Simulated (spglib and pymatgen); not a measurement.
## GeBr4 structure problem

```cif
data_Br16Ge4
_chemical_formula_sum 'Ge4 Br16'
_space_group_name_H-M_alt 'P21/c'
_space_group_IT_number 14
_space_group_name_Hall '-P 2ybc'
_cell_length_a 10.42630
_cell_length_b 6.88394
_cell_length_c 10.62553
_cell_angle_alpha 90.000
_cell_angle_beta 102.772
_cell_angle_gamma 90.000
loop_
_atom_site_label
_atom_site_type_symbol
_atom_site_symmetry_multiplicity
_atom_site_Wyckoff_symbol
_atom_site_fract_x
_atom_site_fract_y
_atom_site_fract_z
_atom_site_occupancy
Ge1 Ge 4 e 0.25036 0.07146 0.14157 1
Br1 Br 4 e 0.42824 0.06710 0.31133 1
Br2 Br 4 e 0.69844 0.08670 0.02946 1
Br3 Br 4 e 0.19273 0.38520 0.08604 1
Br4 Br 4 e 0.07765 0.91815 0.19895 1
```

Task: Which lines does a powder of this crystal give with Cu Kα1 radiation (λ = 1.54056 Å)?

Result: Simulated powder pattern, Cu Kα1, λ = 1.54056 Å (kinematic, ideal powder, no thermal factors, no anomalous dispersion; the 30 strongest lines at most, above 1 %, up to 2θ = 90°):

| 2θ (°) | d (Å) | I/Imax (%) | hkl |
|---|---|---|---|
| 15.44 | 5.734 | 22 | (011) |
| 15.53 | 5.700 | 12 | (110) |
| 16.78 | 5.279 | 39 | (-1 1 1) |
| 17.39 | 5.095 | 27 | (-1 0 2) |
| 17.43 | 5.084 | 33 | (200) |
| 18.66 | 4.752 | 23 | (111) |
| 20.87 | 4.252 | 31 | (102) |
| 21.88 | 4.059 | 19 | (-2 1 1) |
| 25.21 | 3.530 | 93 | (-2 1 2) |
| 25.86 | 3.442 | 42 | (020) |
| 27.13 | 3.284 | 90 | (202) |
| 28.48 | 3.131 | 90 | (-1 1 3) |
| 28.89 | 3.088 | 81 | (-3 1 1)+(013) |
| 29.27 | 3.049 | 100 | (121) |
| 37.05 | 2.425 | 15 | (014) |
| 37.69 | 2.385 | 22 | (410) |
| 37.83 | 2.376 | 14 | (222) |
| 44.01 | 2.056 | 31 | (-4 0 4) |
| 45.22 | 2.004 | 66 | (-2 3 2) |
| 48.52 | 1.875 | 33 | (115) |
| 49.29 | 1.847 | 36 | (323) |
| 49.30 | 1.847 | 37 | (511) |
| 52.96 | 1.728 | 14 | (-6 0 2) |
| 53.29 | 1.718 | 17 | (034) |
| 53.49 | 1.712 | 12 | (-3 2 5) |
| 53.77 | 1.703 | 26 | (430)+(-2 1 6) |
| 53.97 | 1.697 | 11 | (-5 2 3) |
| 55.12 | 1.665 | 10.0 | (141) |
| 68.82 | 1.363 | 12 | (-7 2 1) |
| 69.40 | 1.353 | 11 | (343) |

Coordinates from mp-567604 of the Materials Project (computed, not measured). By spglib and pymatgen, symprec 0.01 Å.
